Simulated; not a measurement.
# Static equation of state of random alloy of the zinc-blende GaAs-GaSb line, x = 0.375 (64 atoms)

The cell holds 64 atoms: 32 Ga, 20 As and 12 Sb. Its edges and angles: a = 11.929 Å, b = 11.925 Å, c = 11.942 Å, α = 89.5°, β = 89.5°, γ = 90.6°. It derives from GaAs (zinc-blende GaAs-GaSb) and GaSb, repeated 2×2×2. The starting structure: Zinc-blende GaAs-GaSb: 64 atoms, 12 of 32 As sites given to Sb at random, cell and internal coordinates interpolated linearly between the end members (Vegard's rule); not relaxed, displaced by a Gaussian of 0.02 Å. Lattice constants are starting values near those of PBE.

Calculated with an electronic-structure code: Kohn-Sham DFT, PBE, PAW (set soft_2), plane waves; cutoff 420 eV, Γ point, gaussian smearing of 0.05 eV. Cell and atoms were relaxed first, to V0 = 26.541 Å³ an atom at a residual P0 = 0.000 GPa. The cell was then scaled evenly, and the atoms were relaxed at each volume.

```
volume (Å³/atom)  pressure (GPa)
          23.887           5.686
          24.948               ?
          25.745           1.694
          27.337          -1.438
          28.133          -2.635
```

**Question.** Fit the third-order Birch–Murnaghan equation to the rows given and interpolate to the withheld row.

Worked fit:

Take the Eulerian strain f = ½[(V0/V)^(2/3) − 1] and the normalised pressure F = (P − P0) / [3f(1 + 2f)^(5/2)]. The third-order Birch–Murnaghan equation is then the line F = B0 + (3/2)B0(B′ − 4) f, so u = f and v = F.

| u = f | v = F (GPa) |
| --- | --- |
| 0.0363827 | 43.7017 |
| 0.0102570 | 52.3188 |
| -0.00975662 | 51.5989 |
| -0.0190505 | 50.8036 |

With n = 4: mean u = 0.00445814, mean v = 49.6058, Σ(u − ū)² = 0.0018075, Σ(u − ū)(v − v̄) = -0.22924. Slope b = -0.22924 / 0.0018075 = -126.83; intercept a = v̄ − b ū = 50.171.

So B0 = a = 50.2 GPa and B′ = 4 + 2b/(3a) = 2.31. At the withheld volume f = 0.02106, F = a + b f = 47.50 GPa, and P = P0 + 3f(1 + 2f)^(5/2) F.

Prediction at 24.948: 3.327 GPa. The run gave 3.543 GPa, so the fit is low by 0.22 GPa (6.1 % of the value).

B′ = 2.3 lies outside the range of 3 to 6 that is common for dense crystals. The series isn't one smooth equation of state: even a line fitted to all rows, the withheld one included, misses F by up to 7.0 %. B0 and B′ are then only the numbers of this fit, not moduli of the material. Among the rows given, the largest miss of the fit is at 23.887, by 0.24 GPa (2.9 % of the range of the table).

Limits: Static cells at zero temperature; the cell shape is held. The program notes that the SCF threshold of these relaxations is loose for the stress. Only the Γ point is sampled, in a cell whose shortest periodic width is 12 Å.

Measured cost of this study's runs, whether or not they are used above (PBE, Ga8Sb3As5, 64 atoms, k-mesh 1×1×1, cutoff 420 eV), all on 4 threads of Arm Neoverse V1, shared host:

| run | runs | wall time |
| --- | --- | --- |
| SCF and DOS | 1 | 44 s |
| relaxation of atoms | 5 | 52 to 97 s each |

[Logs are printed without paths, hosts, clocks, repeated set-up lines and the standing remarks that a program may print on its own settings, such as how far it seeks lower states.]

[Hosts, paths, dates, database ids (printed as entryN), source tags and the programs' standing remarks are cut or masked in the printed files.]
